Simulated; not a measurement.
# N on Rh(111): change of the work function, part 3 of 4

How does N on the fcc site change the work function of Rh(111) as the layer fills?

Plane-wave DFT, PBE, built-in PAW.

So far, work function, upper face (eV): step 2 (the clean slab) 5.17; step 3 (37 atoms, coverage 0.111 ML, cell 3x3) 5.37.

**4. Adsorbate added, k-mesh 6×6×1, coverage 0.25 ML**

System of this step: Rh16N (N/Rh(111)). The cell holds 17 atoms: 16 Rh and 1 N. Its edges and angles: a = 5.374 Å, b = 5.374 Å, c = 26.125 Å, α = 90.0°, β = 90.0°, γ = 60.0°. Vacuum lies along c.

Another coverage, to see how the dipoles act on each other as their distance changes.

File input.yaml:

```yaml
crystal:
  lattice:
    - [5.374011537, -1.0e-10, 0.0]
    - [2.6870057685, 4.6540305112, 0.0]
    - [0.0, 0.0, 26.1251101025]
  atoms:
    - { symbol: Rh, position: [0.0, 0.0, 0.3444961558] }
    - { symbol: Rh, position: [0.1666666667, 0.1666666667, 0.4284740228] }
    - { symbol: Rh, position: [0.3333333333, 0.3333333333, 0.5123074314] }
    - { symbol: Rh, position: [0.0, 0.0, 0.5961242043] }
    - { symbol: Rh, position: [0.0, 0.5, 0.3444961558] }
    - { symbol: Rh, position: [0.1666666667, 0.6666666667, 0.4284740228] }
    - { symbol: Rh, position: [0.3333333333, 0.8333333333, 0.5123074314] }
    - { symbol: Rh, position: [0.0, 0.5, 0.5961242043] }
    - { symbol: Rh, position: [0.5, 0.0, 0.3444961558] }
    - { symbol: Rh, position: [0.6666666667, 0.1666666667, 0.4284740228] }
    - { symbol: Rh, position: [0.8333333333, 0.3333333333, 0.5123074314] }
    - { symbol: Rh, position: [0.5, 0.0, 0.5961242043] }
    - { symbol: Rh, position: [0.5, 0.5, 0.3444961558] }
    - { symbol: Rh, position: [0.6666666667, 0.6666666667, 0.4284740228] }
    - { symbol: Rh, position: [0.8333333333, 0.8333333333, 0.5123074314] }
    - { symbol: Rh, position: [0.5, 0.5, 0.5961242043] }
    - { symbol: "N", position: [0.1666666667, 0.1666666667, 0.6555038442] }
kpoints:
  mp_grid: { grid: [6, 6, 1] }
hamiltonian:
  xc: pbe
scf:
  occupations: { method: fermi_dirac, width: 0.1 }
  convergence: { dr2_threshold: 1.0e-08 }
efield:
  axis: 3
  dipole_correction: true
  ramp_position: 0.97
  ramp_width: 0.06
relax:
  f_tol: 0.02
  max_steps: 60
  constraints: [{ sites: [0, 1, 4, 5, 8, 9, 12, 13] }]
output:
  dos: { projected: true, e_range: [-8, 4] }
  write_potential: true
  write_density: true
  volumetric_format: npy
  elf: true
```

Run with:

```console
$ dft run input.yaml --threads 4 --pin off --max-ram 16384MiB --backend cpu --events-out ev --progress --plain --runs-dir out
```

Numbers of over 12 decimals in the logs are rounded to 6 here.

The program printed:

```text
[...]
Crystal: 17 atoms, lattice volume = 653.410 Å³
Basis set: ecut = 420 eV, 12741 PW (Γ), exchange–correlation on 72×72×360 points (8 copies of the dense FFT grid, shifted against one another)
Bands: 167, of which v1, the nominal top of the filled ones, is band 139 counted from 1 (138 counted from 0)
Symmetry: 6 space group operations
[...]
k-points: 7 of 36 (time reversal used)
[...]
SCF iter   1: F=—  HF=-102823.085138 eV  |F-HF|=—  |Δ(HF+E_count)|=         —  Δρ=7.24e-3  dr2=3.81e0  ethr=1.77e-3  p=-0.133 e·Å  D=-3.68e-2 V/Å  ΔV_dip=0.96 eV  dr2_dipole=1.38e0  V_vac-E_F(+/−)=6.02/5.06 eV  ⟨swp⟩=8.1  Hψ=5277  notcnv=0  defer=19
[...]
SCF iter  10: F=-102823.049928 eV  HF=-102823.049928 eV  |F-HF|=4.92e-8  |Δ(HF+E_count)|=   2.57e-8  Δρ=7.46e-7  dr2=6.58e-9  ethr=3.61e-12  p=-0.159 e·Å  D=-4.39e-2 V/Å  ΔV_dip=1.15 eV  dr2_dipole=6.83e-12  V_vac-E_F(+/−)=6.30/5.15 eV  ⟨swp⟩=16.6  Hψ=9104  notcnv=0
SCF 1 converged in 10 iterations: F = -102823.049928 eV  dr2 = 6.58e-9
[...]
relax step   1: F+E_penalty+E_count = -102823.04992809 eV  Δ(F+E_penalty+E_count) = +0.000e0 eV  max|allowed force component| = 4.247e0 eV/Å  Δτ_max = 0.0000 Å  (10 SCF iters, accepted)
[...]
SCF iter   1: F=—  HF=-102824.050983 eV  |F-HF|=—  |Δ(HF+E_count)|=         —  Δρ=9.78e-3  dr2=7.01e-1  ethr=2.09e-4  p=-0.159 e·Å  D=-4.39e-2 V/Å  ΔV_dip=1.15 eV  dr2_dipole=1.15e-1  V_vac-E_F(+/−)=6.31/5.16 eV  ⟨swp⟩=2.0  Hψ=4002  notcnv=0  defer=39
[...]
eigensolver tolerance schedule calibrated: the retry pair's looser diagonalisation under-reported the residual by θ = 0.17 (0.15/decade); ethr = c·dr2/N_el runs at the constant in force after the calibration composes with the one it found (an armed cap, an earlier calibration), c = 4.5e-2
[...]
SCF iter   2: F=—  HF=-102823.989164 eV  |F-HF|=—  |Δ(HF+E_count)|=   6.18e-2  Δρ=4.26e-3  dr2=1.03e-1  ethr=1.15e-4  p=-0.108 e·Å  D=-3.00e-2 V/Å  ΔV_dip=0.78 eV  dr2_dipole=6.28e-3  V_vac-E_F(+/−)=5.93/5.15 eV  ⟨swp⟩=3.0  Hψ=2449  notcnv=0  defer=39
[...]
SCF iter  11: F=-102823.979413 eV  HF=-102823.979413 eV  |F-HF|=2.02e-8  |Δ(HF+E_count)|=   9.56e-8  Δρ=4.20e-7  dr2=1.66e-9  ethr=1.64e-12  p=-0.111 e·Å  D=-3.07e-2 V/Å  ΔV_dip=0.80 eV  dr2_dipole=6.22e-12  V_vac-E_F(+/−)=5.95/5.15 eV  ⟨swp⟩=10.1  Hψ=7762  notcnv=0
SCF 2 converged in 11 iterations: F = -102823.979413 eV  dr2 = 1.66e-9
relax step   2: F+E_penalty+E_count = -102823.97941343 eV  Δ(F+E_penalty+E_count) = -9.295e-1 eV  max|allowed force component| = 2.240e0 eV/Å  Δτ_max = 0.1947 Å  (11 SCF iters, accepted)
SCF iter   1: F=—  HF=-102824.275556 eV  |F-HF|=—  |Δ(HF+E_count)|=         —  Δρ=8.78e-3  dr2=4.74e-1  ethr=2.60e-3  p=-0.111 e·Å  D=-3.07e-2 V/Å  ΔV_dip=0.80 eV  dr2_dipole=8.09e-2  V_vac-E_F(+/−)=5.94/5.14 eV  ⟨swp⟩=4.1  Hψ=2779  notcnv=0  defer=37
[...]
SCF iter  11: F=-102824.210832 eV  HF=-102824.210832 eV  |F-HF|=2.17e-8  |Δ(HF+E_count)|=   5.16e-8  Δρ=6.37e-7  dr2=4.97e-9  ethr=3.61e-12  p=-0.065 e·Å  D=-1.79e-2 V/Å  ΔV_dip=0.47 eV  dr2_dipole=8.01e-11  V_vac-E_F(+/−)=5.61/5.14 eV  ⟨swp⟩=15.4  Hψ=8479  notcnv=0
SCF 3 converged in 11 iterations: F = -102824.210832 eV  dr2 = 4.97e-9
[...]
relax step   3: F+E_penalty+E_count = -102824.21083220 eV  Δ(F+E_penalty+E_count) = -2.314e-1 eV  max|allowed force component| = 6.215e-1 eV/Å  Δτ_max = 0.1942 Å  (11 SCF iters, accepted)
[...]
relax step   4: F+E_penalty+E_count = -102824.23891794 eV  Δ(F+E_penalty+E_count) = -2.809e-2 eV  max|allowed force component| = 7.921e-2 eV/Å  Δτ_max = 0.0444 Å  (10 SCF iters, accepted)
[...]
relax step   5: F+E_penalty+E_count = -102824.23979076 eV  Δ(F+E_penalty+E_count) = -8.728e-4 eV  max|allowed force component| = 7.446e-2 eV/Å  Δτ_max = 0.0349 Å  (9 SCF iters, accepted)
SCF iter   1: F=—  HF=-102824.241669 eV  |F-HF|=—  |Δ(HF+E_count)|=         —  Δρ=1.30e-3  dr2=1.61e-2  ethr=6.85e-5  p=-0.066 e·Å  D=-1.82e-2 V/Å  ΔV_dip=0.48 eV  dr2_dipole=4.19e-3  V_vac-E_F(+/−)=5.62/5.15 eV  ⟨swp⟩=2.6  Hψ=2090  notcnv=0  defer=39
[...]
SCF iter   8: F=-102824.241499 eV  HF=-102824.241499 eV  |F-HF|=5.71e-8  |Δ(HF+E_count)|=   1.43e-7  Δρ=9.93e-7  dr2=7.44e-9  ethr=3.61e-12  p=-0.066 e·Å  D=-1.84e-2 V/Å  ΔV_dip=0.48 eV  dr2_dipole=1.93e-10  V_vac-E_F(+/−)=5.63/5.15 eV  ⟨swp⟩=12.1  Hψ=9363  notcnv=0
SCF 6 converged in 8 iterations: F = -102824.241499 eV  dr2 = 7.44e-9
relax step   6: F+E_penalty+E_count = -102824.24149885 eV  Δ(F+E_penalty+E_count) = -1.708e-3 eV  max|allowed force component| = 1.845e-3 eV/Å  Δτ_max = 0.0141 Å  (8 SCF iters, accepted)
[...]
WARN: The input density's exchange-correlation potential varies sharply where the density is thin. Do not read a vacuum level from v_tot or v_xc, or from such a field of the output density. On a cell that repeats whose density bears no net charge and no dipole along the vacuum's axis use v_es (v_loc + v_h of the components); under efield.dipole_correction with no amplitude use v_es + v_field, which holds any external [...]
SCF converged after 8 iterations
Free energy (F): -102824.241499 eV
[...]
Internal energy: -102823.354978 eV  (E = F + TS)
E sigma→0 (E₀):  -102823.798238 eV
Entropy (-TS):   -0.886521 eV (-52.148 meV/atom)
Fermi energy:    4.120391 eV
Dipole field:    D = -0.018391 V/Å  (p = -0.066411 e·Å, saw-weighted, corrected)
Work function:   Φ+ = 5.6267 eV   Φ− = 5.1462 eV
[...]
--- Forces (eV/Å), atoms counted from 1 ---
  atom   1  Rh    -0.03705817    -0.02139554     0.03904505
  atom   2  Rh     0.00000000     0.00000000     0.02928563
  atom   3  Rh     0.00053012     0.00030607     0.00184516
  atom   4  Rh    -0.00041887    -0.00024183     0.00131396
  atom   5  Rh     0.00000000     0.04279109     0.03904505
  atom   6  Rh    -0.04834714     0.02791323    -0.08364934
  atom   7  Rh    -0.00000000    -0.00061213     0.00184516
  atom   8  Rh     0.00000000     0.00048366     0.00131396
  atom   9  Rh     0.03705817    -0.02139554     0.03904505
  atom  10  Rh    -0.00000000    -0.05582646    -0.08364934
  atom  11  Rh    -0.00053012     0.00030607     0.00184516
  atom  12  Rh     0.00041887    -0.00024183     0.00131396
  atom  13  Rh     0.00000000     0.00000000     0.09481682
  atom  14  Rh     0.04834714     0.02791323    -0.08364934
  atom  15  Rh     0.00000000    -0.00000000    -0.00006457
  atom  16  Rh     0.00000000     0.00000000     0.00070610
  atom  17  N     -0.00000000    -0.00000000    -0.00033311
  max |Σ_I F_I| component: 7.54e-5 eV/Å
--- Band table (eV; the first three rows and the last of 7) ---
  k-point 0: bands = [... 135 lower, 4.5197, 4.5906, 4.7335, 4.7514, 4.7514, 4.8247, 4.8954, 4.8954, ... 24 higher]
  k-point 1: bands = [... 135 lower, 4.3200, 4.3537, 4.4356, 4.4590, 4.5134, 4.5207, 4.5751, 4.6490, ... 24 higher]
  k-point 2: bands = [... 135 lower, 3.7532, 3.8588, 3.9945, 3.9989, 4.0776, 4.1282, 4.2065, 4.2453, ... 24 higher]
  k-point 6: bands = [... 135 lower, 3.7142, 3.9127, 3.9488, 4.0988, 4.1425, 4.1429, 4.2018, 4.2274, ... 24 higher]
--- Relaxed structure (6 steps of the walk, 6 accepted, 0 SCFs on fresh bases) ---
  F+E_penalty+E_count = -102824.24149885 eV   max|allowed force component| = 1.845e-3 eV/Å
  atoms:
    - { symbol: Rh, position: [-1.7959490104491815e-17, -1.7959490104491818e-17, 0.344496] }
    - { symbol: Rh, position: [0.166667, 0.166667, 0.428474] }
    - { symbol: Rh, position: [0.333641, 0.333641, 0.511909] }
    - { symbol: Rh, position: [-0.00383024, -0.00383024, 0.600753] }
    - { symbol: Rh, position: [5.551115123125783e-17, 0.500000, 0.344496] }
    - { symbol: Rh, position: [0.166667, 0.666667, 0.428474] }
    - { symbol: Rh, position: [0.333641, 0.832719, 0.511909] }
    - { symbol: Rh, position: [-0.00383024, 0.507660, 0.600753] }
    - { symbol: Rh, position: [0.500000, -1.795949010570351e-17, 0.344496] }
    - { symbol: Rh, position: [0.666667, 0.166667, 0.428474] }
    - { symbol: Rh, position: [0.832719, 0.333641, 0.511909] }
    - { symbol: Rh, position: [0.507660, -0.00383024, 0.600753] }
    - { symbol: Rh, position: [0.500000, 0.500000, 0.344496] }
    - { symbol: Rh, position: [0.666667, 0.666667, 0.428474] }
    - { symbol: Rh, position: [0.833333, 0.833333, 0.512914] }
    - { symbol: Rh, position: [0.500000, 0.500000, 0.594897] }
    - { symbol: N, position: [0.166667, 0.166667, 0.641187] }
```

Run time: 2.6 min. Hardware: 4 threads of Arm Neoverse V1, shared host; peak memory 2.6 GiB.

Relaxation path:

| step | energy less that of the first step (eV) | largest force component (eV/Å) |
| --- | --- | --- |
| 1 | 0.0000 | 4.2472 |
| 2 | -0.9295 | 2.2399 |
| 3 | -1.1609 | 0.6215 |
| 4 | -1.1890 | 0.0792 |
| 5 | -1.1899 | 0.0745 |
| 6 | -1.1916 | 0.0018 |

Forces are held to the 6 operations that the run works with; a distortion that breaks them can't arise in this run.

The atoms that moved most (Å):

| atom | dx | dy | dz | length |
| --- | --- | --- | --- | --- |
| N17 | 0.000 | 0.000 | -0.374 | 0.374 |
| Rh4 | -0.031 | -0.018 | 0.121 | 0.126 |
| Rh8 | 0.000 | 0.036 | 0.121 | 0.126 |
| Rh12 | 0.031 | -0.018 | 0.121 | 0.126 |
| Rh16 | 0.000 | 0.000 | -0.032 | 0.032 |
| Rh15 | 0.000 | 0.000 | 0.016 | 0.016 |
| Rh3 | 0.002 | 0.001 | -0.010 | 0.011 |
| Rh7 | 0.000 | -0.003 | -0.010 | 0.011 |

The relaxed structure:

```cif
data_structure
_symmetry_space_group_name_H-M 'P 1'
_symmetry_Int_Tables_number 1
_cell_length_a 5.3740
_cell_length_b 5.3740
_cell_length_c 26.1251
_cell_angle_alpha 90.000
_cell_angle_beta 90.000
_cell_angle_gamma 60.000
_cell_volume 653.41
loop_
_atom_site_label
_atom_site_type_symbol
_atom_site_fract_x
_atom_site_fract_y
_atom_site_fract_z
_atom_site_occupancy
Rh1 Rh 0.00000 0.00000 0.34450 1
Rh2 Rh 0.16667 0.16667 0.42847 1
Rh3 Rh 0.33364 0.33364 0.51191 1
Rh4 Rh 0.99617 0.99617 0.60075 1
Rh5 Rh 0.00000 0.50000 0.34450 1
Rh6 Rh 0.16667 0.66667 0.42847 1
Rh7 Rh 0.33364 0.83272 0.51191 1
Rh8 Rh 0.99617 0.50766 0.60075 1
Rh9 Rh 0.50000 0.00000 0.34450 1
Rh10 Rh 0.66667 0.16667 0.42847 1
Rh11 Rh 0.83272 0.33364 0.51191 1
Rh12 Rh 0.50766 0.99617 0.60075 1
Rh13 Rh 0.50000 0.50000 0.34450 1
Rh14 Rh 0.66667 0.66667 0.42847 1
Rh15 Rh 0.83333 0.83333 0.51291 1
Rh16 Rh 0.50000 0.50000 0.59490 1
N17 N 0.16667 0.16667 0.64119 1
```

This step gave:

```yaml
energy_at_zero_smearing: -102823.7982 eV
work_function_upper_face: 5.627 eV
work_function_lower_face: 5.146 eV
dipole_along_the_normal: -0.06641 e·Å
step_between_the_vacuum_levels: 0.4805 eV
```

The density of states has structure finer than the step of the table below, so its rows give means over 0.25 eV, whole bins alone (the curve runs from -8 to 1.98 eV). Peaks (eV: height): -5.050: 40.5, -4.270: 45.2, -3.460: 42.6, -3.100: 44.1, -2.410: 40.0, -1.560: 53.6, -0.960: 52.2.

Density of states against energy, zero at the Fermi level; means over each step:

| energy (eV) | density of states (states/eV a cell) |
| --- | --- |
| -7.50 | 0.00248 |
| -7.25 | 0.732 |
| -7.00 | 0.914 |
| -6.75 | 1.18 |
| -6.50 | 2.14 |
| -6.25 | 6.62 |
| -6.00 | 6.70 |
| -5.75 | 12.4 |
| -5.50 | 24.1 |
| -5.25 | 25.4 |
| -5.00 | 27.6 |
| -4.75 | 22 |
| -4.50 | 19.0 |
| -4.25 | 24.5 |
| -4.00 | 18.0 |
| -3.75 | 20.1 |
| -3.50 | 24.7 |
| -3.25 | 20.4 |
| -3.00 | 30.1 |
| -2.75 | 30.7 |
| -2.50 | 32.0 |
| -2.25 | 24.9 |
| -2.00 | 26.1 |
| -1.75 | 18.8 |
| -1.50 | 26.0 |
| -1.25 | 23.8 |
| -1.00 | 24.9 |
| -0.75 | 26.6 |
| -0.50 | 26.5 |
| -0.25 | 21.2 |
| 0.00 | 28.0 |
| 0.25 | 30.3 |
| 0.50 | 27.5 |
| 0.75 | 14.7 |
| 1.00 | 5.84 |
| 1.25 | 7.37 |
| 1.50 | 9.50 |
| 1.75 | 7.29 |

Projected DOS per atom over height of the atomic layer and energy from the Fermi level. Layers: Rh4 Rh4 Rh4 Rh4 N from below.

Ten even steps from '0' (0.00 states/eV) to '9' (2.41 states/eV), each cell a mean:
```
11113
11123
22221
78751
76661
75571
84671
75671
74461
96661
88770
56661
45541
64651
55541
49833
28648
01125
00013
00000
00000
00000
```
Columns: height of the atomic layer (Å) from 9 to 16.8 (not evenly spaced); rows upwards: energy from the Fermi level (eV) from -7.96 to 1.95.

ELF in the ca plane at fractional y = 0.167, with atoms of Rh and N within 0.2 Å of it. It is the smooth field of the valence electrons, not physical close to the nuclei.

Values, 8 rows by 16 columns, each cell a mean:
```
0.34 0.31 0.23 0.24 0.27 0.38 0.23 0.37 0.25 0.16 0.02 0.00 0.00 0.00 0.00 0.00
0.26 0.24 0.36 0.44 0.25 0.27 0.21 0.27 0.22 0.07 0.01 0.00 0.00 0.00 0.00 0.00
0.27 0.26 0.54 0.67 0.25 0.24 0.19 0.26 0.25 0.08 0.01 0.00 0.00 0.00 0.00 0.00
0.27 0.25 0.37 0.45 0.24 0.26 0.21 0.27 0.22 0.07 0.01 0.00 0.00 0.00 0.00 0.00
0.34 0.31 0.23 0.24 0.27 0.38 0.23 0.37 0.25 0.15 0.02 0.00 0.00 0.00 0.00 0.00
0.26 0.24 0.36 0.44 0.25 0.27 0.20 0.23 0.59 0.64 0.13 0.00 0.00 0.00 0.00 0.00
0.27 0.26 0.54 0.67 0.25 0.24 0.17 0.29 0.50 0.80 0.23 0.01 0.00 0.00 0.00 0.00
0.27 0.25 0.37 0.46 0.24 0.25 0.20 0.24 0.61 0.66 0.14 0.00 0.00 0.00 0.00 0.00
```
Columns run along c (16.0 Å, from fractional 0.31 to 0.93 of the cell), rows up along a (5.4 Å). Atoms in or near the plane, at fractional coordinates: Rh at (0.43, 0.17), Rh at (0.43, 0.67), N at (0.64, 0.17).

Valence density in the ca plane at fractional y = 0.167, with atoms of Rh and N within 0.2 Å of it. It is the smooth field of the valence electrons, not physical close to the nuclei.

Ten steps, logarithmic in the rise over the least value, from '0' (0 e/Å³) to '9' (13 e/Å³), each cell a mean:
```
35653222322235553224554221000000000000000000
34553223332235553224554210000000000000000000
23432235664223432223343110000000000000000000
12222358986322222112222100000000000000000000
12222369997322221112222100000000000000000000
22322358886322222122332100000000000000000000
24443235653223442223443210000000000000000000
35553222332235553224554210000000000000000000
34553223332235553224554321000000000000000000
23432235664223432222344443100000000000000000
12222358986322222112235664200000000000000000
12222369997322221111235775200000000000000000
22322358886322222112235664200000000000000000
24443235653223432223444432100000000000000000
```
Columns run along c (16.0 Å, from fractional 0.31 to 0.93 of the cell), rows up along a (5.4 Å). Atoms in or near the plane, at fractional coordinates: Rh at (0.43, 0.17), Rh at (0.43, 0.67), N at (0.64, 0.17).

Electrostatic potential energy in the ca plane at fractional y = 0.167, with atoms of Rh and N within 0.2 Å of it. With pseudopotentials it is smooth inside the atoms' cores, unlike the true potential.

Values in eV, 8 rows by 16 columns, each cell a mean:
```
-14  -9   3   2  -2 -21   2 -19   0   9  10  10  10  10  10  10
 -1   0 -16 -26   1  -5   5  -4   4   9  10  10  10  10  10  10
  6   4 -37 -50   2   5   7   5   7   9  10  10  10  10  10  10
 -1   0 -17 -28   2  -3   5  -4   4   9  10  10  10  10  10  10
-14  -9   3   2  -2 -21   2 -19   0   9  10  10  10  10  10  10
 -1   0 -16 -26   1  -5   5  -3 -11   5  10  10  10  10  10  10
  6   4 -37 -50   2   5   7   3 -45  -6  10  10  10  10  10  10
 -1   0 -17 -28   2  -3   5  -3 -13   5  10  10  10  10  10  10
```
Columns run along c (16.0 Å, from fractional 0.31 to 0.93 of the cell; values clipped at the 3rd and 97th percentile), rows up along a (5.4 Å). Atoms in or near the plane, at fractional coordinates: Rh at (0.43, 0.17), Rh at (0.43, 0.67), N at (0.64, 0.17).

The relaxation took 6 steps and lowered the energy by 1.2 eV; the largest force on the free atoms ends at 0.0018 eV/Å.

By hand: a sheet of dipoles makes a step −p/(ε₀A) in the electron's potential. With e/ε₀ = 180.95 V·Å, p = -0.06641 e·Å and A = 25.01 Å², that is −180.95 × (-0.06641) / 25.01 = +0.480 eV, and the two vacuum levels of the run differ by +0.480 eV.

The covered face has 5.63 eV, +0.46 eV against the clean one; the bare back face has moved by -0.02 eV, a measure of how thin the slab is.

**5. Adsorbate added, k-mesh 6×6×1, coverage 0.5 ML**

System of this step: Rh8N (N/Rh(111)). The cell holds 18 atoms: 16 Rh and 2 N. Cell: a = 5.374 Å, b = 5.374 Å, c = 26.125 Å, α = 90.0°, β = 90.0°, γ = 60.0°. Vacuum lies along c.

Another coverage, to see how the dipoles act on each other as their distance changes.

input.yaml, as its differences from that of step 4:

```diff
@@ -23,2 +23,3 @@
     - { symbol: "N", position: [0.1666666667, 0.1666666667, 0.6555038442] }
+    - { symbol: "N", position: [0.6666666667, 0.1666666667, 0.6555038442] }
 kpoints:
```

The program printed:

```text
[...]
Crystal: 18 atoms, lattice volume = 653.410 Å³
Basis set: ecut = 420 eV, 12741 PW (Γ), exchange–correlation on 72×72×360 points (8 copies of the dense FFT grid, shifted against one another)
Bands: 170, of which v1, the nominal top of the filled ones, is band 141 counted from 1 (140 counted from 0)
Symmetry: 4 space group operations
[...]
- { symbol: Rh, position: [0.015190, 0.469621, 0.599330] }
[...]
- { symbol: Rh, position: [0.5, 0.500000, 0.344496] }
    - { symbol: Rh, position: [0.666667, 0.6666666667, 0.428474] }
    - { symbol: Rh, position: [0.833572, 0.832857, 0.512818] }
    - { symbol: Rh, position: [0.515190, 0.469621, 0.599330] }
    - { symbol: N, position: [0.166461, 0.167078, 0.645229] }
    - { symbol: N, position: [0.666461, 0.167078, 0.645229] }
[key lines of the parts left out:]
SCF converged after 9 iterations
Free energy (F): -103207.590559 eV
Fermi energy:    4.103981 eV
Dipole field:    D = -0.039279 V/Å  (p = -0.141834 e·Å, saw-weighted, corrected)
Work function:   Φ+ = 6.1562 eV   Φ− = 5.1301 eV
```

The job ended after 6 min (4 threads; peak memory 3 GiB; 23 min of CPU time).

[end of part 3 of 4]

[Logs are printed without paths, hosts, clocks, repeated set-up lines and the standing remarks that a program may print on its own settings, such as how far it seeks lower states.]

[Hosts, paths, dates, database ids (printed as entryN), source tags and the programs' standing remarks are cut or masked in the printed files.]

[Maps of the electrostatic potential energy from the program leave out the sawtooth potential of an applied field or a dipole correction, so their vacuum need not be flat; planar profiles and work functions include it.]

[The density of states shown here was stored with 400 of the rows of the run's finer table, so its peaks can read low, often by over a quarter, or be missed, and its means over a window can be off by a tenth or more.]
